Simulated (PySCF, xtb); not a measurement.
disilene anion (H₄Si₂), SMILES [SiH2]=[SiH2] (connectivity only; charge and spin as stated), charge -1, multiplicity 2.

Harmonic wavenumbers (cm⁻¹) from GFN2-xTB (xtb 6.7.1) at its own minimum, in rising order: 188, 456, 483, 569, 573, 644, 917, 929, 1714, 1747, 1767, 1770.

Task: What does PySCF with PBE0-D3(BJ)/def2-TZVPD give at its own minimum? (An estimate is asked for; the answer gives what the named calculation found.)

Result: 199, 325, 415, 455, 651, 671, 917, 923, 2011, 2014, 2021, 2030. Paired by order, the mean absolute difference is 126 cm⁻¹ and the zero-point energies are 16.8 and 18.1 kcal/mol.
